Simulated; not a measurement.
# O on Al(111): change of the work function, part 2 of 3

Aim: the work function of Al(111) at several coverages of O (fcc site), and the dipole that each adsorbate carries.

Plane-wave DFT, PBE, built-in PAW.

So far, work function, upper face (eV): step 2 (the clean slab) 4.02.

### Step 3. Adsorbate added, k-mesh 6×6×1, coverage 0.25 ML

System of this step: Al16O (O/Al(111)). The cell holds 17 atoms: 16 Al and 1 O. Cell: a = 5.728 Å, b = 5.728 Å, c = 25.945 Å, α = 90.0°, β = 90.0°, γ = 60.0°. Vacuum lies along c.

The clean slab as it ended is repeated in the plane and the adsorbate is set on one face; the cell's size fixes the coverage, and the k-mesh shrinks with it to keep the sampling density about even. Adsorbate and upper layers relax, since the dipole depends on the height.

Contents of input.yaml:

```yaml
crystal:
  lattice:
    - [5.7275649276, 0.0, 0.0]
    - [2.8637824638, 4.9602167292, 0.0]
    - [0.0, 0.0, 25.9454956856]
  atoms:
    - { symbol: Al, position: [0.0, 0.0, 0.3468810197] }
    - { symbol: Al, position: [0.1666666667, 0.1666666667, 0.4370033522] }
    - { symbol: Al, position: [0.3333333333, 0.3333333333, 0.5250992274] }
    - { symbol: Al, position: [0.0, 0.0, 0.6150397924] }
    - { symbol: Al, position: [0.0, 0.5, 0.3468810197] }
    - { symbol: Al, position: [0.1666666667, 0.6666666667, 0.4370033522] }
    - { symbol: Al, position: [0.3333333333, 0.8333333333, 0.5250992274] }
    - { symbol: Al, position: [0.0, 0.5, 0.6150397924] }
    - { symbol: Al, position: [0.5, 0.0, 0.3468810197] }
    - { symbol: Al, position: [0.6666666667, 0.1666666667, 0.4370033522] }
    - { symbol: Al, position: [0.8333333333, 0.3333333333, 0.5250992274] }
    - { symbol: Al, position: [0.5, 0.0, 0.6150397924] }
    - { symbol: Al, position: [0.5, 0.5, 0.3468810197] }
    - { symbol: Al, position: [0.6666666667, 0.6666666667, 0.4370033522] }
    - { symbol: Al, position: [0.8333333333, 0.8333333333, 0.5250992274] }
    - { symbol: Al, position: [0.5, 0.5, 0.6150397924] }
    - { symbol: O, position: [0.1666666667, 0.1666666667, 0.6531189803] }
kpoints:
  mp_grid: { grid: [6, 6, 1] }
hamiltonian:
  xc: pbe
scf:
  occupations: { method: fermi_dirac, width: 0.1 }
  convergence: { dr2_threshold: 1.0e-08 }
efield:
  axis: 3
  dipole_correction: true
  ramp_position: 0.97
  ramp_width: 0.06
relax:
  f_tol: 0.02
  max_steps: 60
  constraints: [{ sites: [0, 1, 4, 5, 8, 9, 12, 13] }]
output:
  dos: { projected: true, e_range: [-8, 4] }
  write_potential: true
  write_density: true
  volumetric_format: npy
  elf: true
```

The run is started by

```
$ dft run input.yaml --threads 2 --pin off --max-ram 3072MiB --backend cpu --events-out ev --progress --plain --runs-dir out
```

Numbers of over 12 decimals in the logs are rounded to 6 here.

Output:

```text
[...]
Crystal: 17 atoms, lattice volume = 737.111 Å³
Basis set: ecut = 420 eV, 14523 PW (Γ), exchange–correlation on 80×80×360 points (8 copies of the dense FFT grid, shifted against one another)
Bands: 44, of which v1, the nominal top of the filled ones, is band 27 counted from 1 (26 counted from 0)
Symmetry: 6 space group operations
[...]
k-points: 7 of 36 (time reversal used)
[...]
SCF iter   1: F=—  HF=-9166.228747 eV  |F-HF|=—  |Δ(HF+E_count)|=         —  Δρ=2.06e-3  dr2=4.96e-1  ethr=1.77e-3  p=-0.103 e·Å  D=-2.54e-2 V/Å  ΔV_dip=0.66 eV  dr2_dipole=1.23e-1  V_vac-E_F(+/−)=4.57/3.91 eV  ⟨swp⟩=15.3  Hψ=2117  notcnv=0  defer=2
[...]
SCF iter   8: F=-9166.195925 eV  HF=-9166.195925 eV  |F-HF|=1.91e-8  |Δ(HF+E_count)|=   5.49e-8  Δρ=4.40e-7  dr2=2.80e-9  ethr=1.85e-11  p=-0.043 e·Å  D=-1.04e-2 V/Å  ΔV_dip=0.27 eV  dr2_dipole=2.30e-12  V_vac-E_F(+/−)=4.24/3.97 eV  ⟨swp⟩=27.4  Hψ=2468  notcnv=0
SCF 1 converged in 8 iterations: F = -9166.195925 eV  dr2 = 2.80e-9
[...]
relax step   1: F+E_penalty+E_count = -9166.19592525 eV  Δ(F+E_penalty+E_count) = +0.000e0 eV  max|allowed force component| = 1.323e0 eV/Å  Δτ_max = 0.0000 Å  (8 SCF iters, accepted)
[...]
SCF iter   8: F=-9166.319593 eV  HF=-9166.319593 eV  |F-HF|=4.38e-9  |Δ(HF+E_count)|=   5.79e-8  Δρ=2.36e-7  dr2=1.03e-9  ethr=1.85e-11  p=-0.027 e·Å  D=-6.68e-3 V/Å  ΔV_dip=0.17 eV  dr2_dipole=3.14e-10  V_vac-E_F(+/−)=4.12/3.95 eV  ⟨swp⟩=20.3  Hψ=2227  notcnv=0
SCF 2 converged in 8 iterations: F = -9166.319593 eV  dr2 = 1.03e-9
[...]
relax step   2: F+E_penalty+E_count = -9166.31959257 eV  Δ(F+E_penalty+E_count) = -1.237e-1 eV  max|allowed force component| = 8.617e-1 eV/Å  Δτ_max = 0.1765 Å  (8 SCF iters, accepted)
SCF iter   1: F=—  HF=-9166.383001 eV  |F-HF|=—  |Δ(HF+E_count)|=         —  Δρ=1.93e-3  dr2=4.46e-2  ethr=2.29e-4  p=-0.027 e·Å  D=-6.68e-3 V/Å  ΔV_dip=0.17 eV  dr2_dipole=8.55e-3  V_vac-E_F(+/−)=4.12/3.94 eV  ⟨swp⟩=3.1  Hψ=865  notcnv=0  defer=11
[...]
SCF iter   7: F=-9166.370461 eV  HF=-9166.370461 eV  |F-HF|=2.60e-8  |Δ(HF+E_count)|=   9.43e-8  Δρ=7.38e-7  dr2=8.65e-9  ethr=1.85e-11  p=-0.005 e·Å  D=-1.29e-3 V/Å  ΔV_dip=0.03 eV  dr2_dipole=7.83e-10  V_vac-E_F(+/−)=3.99/3.95 eV  ⟨swp⟩=18.3  Hψ=2601  notcnv=0
SCF 3 converged in 7 iterations: F = -9166.370461 eV  dr2 = 8.65e-9
relax step   3: F+E_penalty+E_count = -9166.37046117 eV  Δ(F+E_penalty+E_count) = -5.087e-2 eV  max|allowed force component| = 2.231e-1 eV/Å  Δτ_max = 0.0748 Å  (7 SCF iters, accepted)
[...]
relax step   4: F+E_penalty+E_count = -9166.37500682 eV  Δ(F+E_penalty+E_count) = -4.546e-3 eV  max|allowed force component| = 2.720e-2 eV/Å  Δτ_max = 0.0291 Å  (7 SCF iters, accepted)
SCF iter   1: F=—  HF=-9166.375609 eV  |F-HF|=—  |Δ(HF+E_count)|=         —  Δρ=1.39e-4  dr2=6.99e-4  ethr=1.31e-5  p=0.002 e·Å  D=5.74e-4 V/Å  ΔV_dip=-0.01 eV  dr2_dipole=2.04e-6  V_vac-E_F(+/−)=3.95/3.96 eV  ⟨swp⟩=2.1  Hψ=703  notcnv=0  defer=10
[...]
SCF iter   6: F=-9166.375378 eV  HF=-9166.375378 eV  |F-HF|=6.20e-9  |Δ(HF+E_count)|=   3.54e-8  Δρ=3.19e-7  dr2=9.63e-10  ethr=1.85e-11  p=0.002 e·Å  D=4.68e-4 V/Å  ΔV_dip=-0.01 eV  dr2_dipole=4.14e-11  V_vac-E_F(+/−)=3.95/3.96 eV  ⟨swp⟩=12.3  Hψ=2032  notcnv=0
SCF 5 converged in 6 iterations: F = -9166.375378 eV  dr2 = 9.63e-10
relax step   5: F+E_penalty+E_count = -9166.37537788 eV  Δ(F+E_penalty+E_count) = -3.711e-4 eV  max|allowed force component| = 3.580e-3 eV/Å  Δτ_max = 0.0093 Å  (6 SCF iters, accepted)
NSCF: frozen V_eff on 7 k-points
[...]
SCF converged after 6 iterations
Free energy (F): -9166.375378 eV
[...]
Internal energy: -9166.123282 eV  (E = F + TS)
E sigma→0 (E₀):  -9166.249330 eV
Entropy (-TS):   -0.252096 eV (-14.829 meV/atom)
Fermi energy:    0.483573 eV
Dipole field:    D = 0.000464 V/Å  (p = 0.001890 e·Å, saw-weighted, corrected)
Work function:   Φ+ = 3.9462 eV   Φ− = 3.9583 eV
[...]
--- Forces (eV/Å), atoms counted from 1 ---
  atom   1  Al    -0.03695466    -0.02133578     0.04656176
  atom   2  Al    -0.00000000    -0.00000000    -0.11546140
  atom   3  Al     0.00241263     0.00139293    -0.00116563
  atom   4  Al    -0.00198651    -0.00114691     0.00093095
  atom   5  Al    -0.00000000     0.04267156     0.04656176
  atom   6  Al     0.02308186    -0.01332632    -0.01675279
  atom   7  Al     0.00000000    -0.00278586    -0.00116563
  atom   8  Al     0.00000000     0.00229382     0.00093095
  atom   9  Al     0.03695466    -0.02133578     0.04656176
  atom  10  Al    -0.00000000     0.02665263    -0.01675279
  atom  11  Al    -0.00241263     0.00139293    -0.00116563
  atom  12  Al     0.00198651    -0.00114691     0.00093095
  atom  13  Al     0.00000000    -0.00000000     0.02711659
  atom  14  Al    -0.02308186    -0.01332632    -0.01675279
  atom  15  Al    -0.00000000    -0.00000000    -0.00357993
  atom  16  Al    -0.00000000    -0.00000000     0.00071939
  atom  17  O      0.00000000     0.00000000     0.00250621
  max |Σ_I F_I| component: 2.37e-5 eV/Å
--- Band table (eV; the first three rows and the last of 7) ---
  k-point 0: bands = [... 23 lower, -1.7390, -1.1112, -1.1112, -0.4053, 0.2465, 0.4452, 0.4993, 0.4993, ... 13 higher]
  k-point 1: bands = [... 23 lower, -1.2965, -0.7314, -0.6937, -0.2511, 0.3842, 0.4029, 0.4580, 0.8123, ... 13 higher]
  k-point 2: bands = [... 23 lower, -0.4944, -0.2215, 0.0238, 0.4457, 0.8285, 0.9030, 0.9616, 1.4388, ... 13 higher]
  k-point 6: bands = [... 23 lower, -0.8177, -0.5711, 0.0048, 1.0537, 1.1849, 1.6697, 1.8163, 2.1746, ... 13 higher]
--- Relaxed structure (5 steps of the walk, 5 accepted, 0 SCFs on fresh bases) ---
  F+E_penalty+E_count = -9166.37537788 eV   max|allowed force component| = 3.580e-3 eV/Å
  atoms:
    - { symbol: Al, position: [-1.7959490104491815e-17, -1.7959490104491818e-17, 0.346881] }
    - { symbol: Al, position: [0.166667, 0.166667, 0.437003] }
    - { symbol: Al, position: [0.331437, 0.331437, 0.524654] }
    - { symbol: Al, position: [-0.00509475, -0.00509475, 0.616785] }
    - { symbol: Al, position: [0.0, 0.500000, 0.346881] }
    - { symbol: Al, position: [0.166667, 0.666667, 0.437003] }
    - { symbol: Al, position: [0.331437, 0.837126, 0.524654] }
    - { symbol: Al, position: [-0.00509475, 0.510189, 0.616785] }
    - { symbol: Al, position: [0.500000, -1.7959490104491818e-17, 0.346881] }
    - { symbol: Al, position: [0.666667, 0.166667, 0.437003] }
    - { symbol: Al, position: [0.837126, 0.331437, 0.524654] }
    - { symbol: Al, position: [0.510189, -0.00509475, 0.616785] }
    - { symbol: Al, position: [0.500000, 0.500000, 0.346881] }
    - { symbol: Al, position: [0.666667, 0.666667, 0.437003] }
    - { symbol: Al, position: [0.833333, 0.833333, 0.524425] }
    - { symbol: Al, position: [0.500000, 0.500000, 0.609019] }
    - { symbol: O, position: [0.166667, 0.166667, 0.645972] }
```

Run time: 39 s. Hardware: 2 threads of Arm Neoverse V2, shared host; peak memory 0.86 GiB.

The steps of the relaxation:

| step | energy less that of the first step (eV) | largest force component (eV/Å) |
| --- | --- | --- |
| 1 | 0.0000 | 1.3226 |
| 2 | -0.1237 | 0.8617 |
| 3 | -0.1745 | 0.2231 |
| 4 | -0.1791 | 0.0272 |
| 5 | -0.1795 | 0.0036 |

The run keeps the 6 symmetry operations that it works with, so distortions that break them were not tested.

The atoms that moved most (Å):

| atom | dx | dy | dz | length |
| --- | --- | --- | --- | --- |
| O17 | 0.000 | 0.000 | -0.185 | 0.185 |
| Al16 | 0.000 | 0.000 | -0.156 | 0.156 |
| Al4 | -0.044 | -0.025 | 0.045 | 0.068 |
| Al12 | 0.044 | -0.025 | 0.045 | 0.068 |
| Al8 | 0.000 | 0.051 | 0.045 | 0.068 |
| Al3 | -0.016 | -0.009 | -0.012 | 0.022 |
| Al7 | 0.000 | 0.019 | -0.012 | 0.022 |
| Al11 | 0.016 | -0.009 | -0.012 | 0.022 |

The relaxed structure:

```cif
data_structure
_symmetry_space_group_name_H-M 'P 1'
_symmetry_Int_Tables_number 1
_cell_length_a 5.7276
_cell_length_b 5.7276
_cell_length_c 25.9455
_cell_angle_alpha 90.000
_cell_angle_beta 90.000
_cell_angle_gamma 60.000
_cell_volume 737.11
loop_
_atom_site_label
_atom_site_type_symbol
_atom_site_fract_x
_atom_site_fract_y
_atom_site_fract_z
_atom_site_occupancy
Al1 Al 0.00000 0.00000 0.34688 1
Al2 Al 0.16667 0.16667 0.43700 1
Al3 Al 0.33144 0.33144 0.52465 1
Al4 Al 0.99491 0.99491 0.61678 1
Al5 Al 0.00000 0.50000 0.34688 1
Al6 Al 0.16667 0.66667 0.43700 1
Al7 Al 0.33144 0.83713 0.52465 1
Al8 Al 0.99491 0.51019 0.61678 1
Al9 Al 0.50000 0.00000 0.34688 1
Al10 Al 0.66667 0.16667 0.43700 1
Al11 Al 0.83713 0.33144 0.52465 1
Al12 Al 0.51019 0.99491 0.61678 1
Al13 Al 0.50000 0.50000 0.34688 1
Al14 Al 0.66667 0.66667 0.43700 1
Al15 Al 0.83333 0.83333 0.52443 1
Al16 Al 0.50000 0.50000 0.60902 1
O17 O 0.16667 0.16667 0.64597 1
```

Numbers from this step:

```
energy at zero smearing   : -9166.2493 eV
work function, upper face : 3.946 eV
dipole along the normal   : 0.001890 e·Å
```

Running mean over 2.338 Å of the planar mean; the ramp of the sawtooth is left out. The electron's electrostatic potential energy less the Fermi level by z:

| z (Å) | electron's electrostatic potential energy less the Fermi level (eV) |
| --- | --- |
| 3.5 | 3.96 |
| 4.0 | 3.96 |
| 4.5 | 3.96 |
| 5.0 | 3.95 |
| 5.5 | 3.93 |
| 6.0 | 3.87 |
| 6.5 | 3.64 |
| 7.0 | 2.87 |
| 7.5 | 0.974 |
| 8.0 | -1.38 |
| 8.5 | -3.48 |
| 9.0 | -4.40 |
| 9.5 | -4.55 |
| 10.0 | -4.57 |
| 10.5 | -4.60 |
| 11.0 | -4.62 |
| 11.5 | -4.68 |
| 12.0 | -4.85 |
| 12.5 | -4.89 |
| 13.0 | -4.85 |
| 13.5 | -4.69 |
| 14.0 | -4.66 |
| 14.5 | -4.65 |
| 15.0 | -4.69 |
| 15.5 | -5.00 |
| 16.0 | -5.27 |
| 16.5 | -4.31 |
| 17.0 | -2.14 |
| 17.5 | 0.323 |
| 18.0 | 2.56 |
| 18.5 | 3.61 |
| 19.0 | 3.87 |
| 19.5 | 3.93 |
| 20.0 | 3.94 |
| 20.5 | 3.94 |
| 21.0 | 3.95 |
| 21.5 | 3.95 |
| 22.0 | 3.95 |
| 22.5 | 3.95 |

The density of states has structure finer than the step of the table below, so its rows give means over 0.5 eV, whole bins alone (the curve runs from -8 to 1.98 eV). Peaks (eV: height): -5.56: 19.8, -4.42: 18.4, -3.19: 13.7, -2.86: 14.3, 0.96: 23.4, 1.23: 22.0, 1.44: 13.9.

Density of states against energy, zero at the Fermi level; means over each step:

| energy (eV) | density of states (states/eV a cell) |
| --- | --- |
| -7.5 | 4.40 |
| -7.0 | 5.99 |
| -6.5 | 3.88 |
| -6.0 | 5.23 |
| -5.5 | 6.64 |
| -5.0 | 4.03 |
| -4.5 | 7.41 |
| -4.0 | 4.67 |
| -3.5 | 4.21 |
| -3.0 | 7.82 |
| -2.5 | 6.70 |
| -2.0 | 6.14 |
| -1.5 | 5.63 |
| -1.0 | 6.95 |
| -0.5 | 5.30 |
| 0.0 | 7.01 |
| 0.5 | 7.61 |
| 1.0 | 8.77 |
| 1.5 | 6.50 |

Projected DOS per atom over height of the atomic layer and energy from the Fermi level. Layers: Al4 Al4 Al4 Al4 O from below.

Ten even steps from '_' (0.05 states/eV) to '@' (1.75 states/eV), each cell a mean:
```
........__
::::::::__
--::::::__
::....::__
::::::..__
........__
::::::..__
::......__
........__
::::..::__
::::::....
::........
..........
....____::
::::::..==
..______==
........@@
......__==
......__++
________##
__......@@
........--
```
Columns: height of the atomic layer (Å) from 9 to 16.8 (not evenly spaced); rows upwards: energy from the Fermi level (eV) from -7.96 to 1.95.

Electrostatic potential energy in the ca plane at fractional y = 0.167, with atoms of Al and O within 0.2 Å of it. With pseudopotentials it is smooth inside the atoms' cores, unlike the true potential.

Ten even steps from '0' (-17 eV) to '9' (5 eV), each cell a mean:
```
63136787677874114676323689999999999999999999
63136787677874114776313579999999999999999999
75457764224776446787545789999999999999999999
87778740111577777888777899999999999999999999
88888721540378888998888999999999999999999999
88788720320478878898878899999999999999999999
76667751002677667887656789999999999999999999
64346776456775335776423689999999999999999999
62126787778874114676312589999999999999999999
64346776456775225776434689999999999999999999
76667751002677657887664249999999999999999999
88788720330478778888850005999999999999999999
88888721540378888898850004999999999999999999
87778740111577777888761017999999999999999999
75457764224776446787555679999999999999999999
```
Columns run along c (16.0 Å, from fractional 0.32 to 0.94 of the cell; values clipped at the 3rd and 97th percentile), rows up along a (5.7 Å). Atoms in or near the plane, at fractional coordinates: Al at (0.44, 0.17), Al at (0.44, 0.67), O at (0.65, 0.17).

ELF in the ca plane at fractional y = 0.167, with atoms of Al and O within 0.2 Å of it. It is the smooth field of the valence electrons, not physical close to the nuclei.

Ten even steps from '0' (0.00) to '9' (0.84), each cell a mean:
```
88765556766565567776423332100000000000000000
88765566766665557777654321000000000000000000
88866666556666666556788742100000000000000000
77766673114777664334689864200000000000000000
66666761212777653223689875210000000000000000
67766662113777654224689874200000000000000000
78766675335777765445789863100000000000000000
88766566666666666667766531000000000000000000
88655556666565557776533321000000000000000000
88766566666666667764335653200000000000000000
78766675335767776532268997520000000000000000
67766661103777765321378799741000000000000000
66666761212777765311388589741000000000000000
77766673114777776421379999631000000000000000
88766666556666777643247876310000000000000000
```
Columns run along c (16.0 Å, from fractional 0.32 to 0.94 of the cell), rows up along a (5.7 Å). Atoms in or near the plane, at fractional coordinates: Al at (0.44, 0.17), Al at (0.44, 0.67), O at (0.65, 0.17).

Valence density in the ca plane at fractional y = 0.167, with atoms of Al and O within 0.2 Å of it. It is the smooth field of the valence electrons, not physical close to the nuclei.

Ten steps, logarithmic in the rise over the least value, from '0' (0.0 e/Å³) to '9' (6.7 e/Å³), each cell a mean:
```
22322222222222223222223321000000000000000000
22322222222222223222222210000000000000000000
22332223223223332222332210000000000000000000
22222232222332222222232210000000000000000000
22222232112332222222222210000000000000000000
22222232112332222222232210000000000000000000
22322232222322322222332210000000000000000000
22322222332222333222322210000000000000000000
22222222222222223322222211000000000000000000
22332222332223333222233432000000000000000000
22322232222333332222246663100000000000000000
22222232112333322212358985200000000000000000
22222232112332222212358996310000000000000000
22222232222333322222357874200000000000000000
22332223223223332222234542100000000000000000
```
Columns run along c (16.0 Å, from fractional 0.32 to 0.94 of the cell), rows up along a (5.7 Å). Atoms in or near the plane, at fractional coordinates: Al at (0.44, 0.17), Al at (0.44, 0.67), O at (0.65, 0.17).

The relaxation took 5 steps and lowered the energy by 0.18 eV; the largest force on the free atoms ends at 0.0036 eV/Å.

The covered face has 3.95 eV, -0.07 eV against the clean one; the bare back face has moved by -0.06 eV, a measure of how thin the slab is.

[end of part 2 of 3]

[Logs are printed without paths, hosts, clocks, repeated set-up lines and the standing remarks that a program may print on its own settings, such as how far it seeks lower states.]

[Hosts, paths, dates, database ids (printed as entryN), source tags and the programs' standing remarks are cut or masked in the printed files.]

[Maps of the electrostatic potential energy from the program leave out the sawtooth potential of an applied field or a dipole correction, so their vacuum need not be flat; planar profiles and work functions include it.]

[The density of states shown here was stored with 400 of the rows of the run's finer table, so its peaks can read low, often by over a quarter, or be missed, and its means over a window can be off by a tenth or more.]
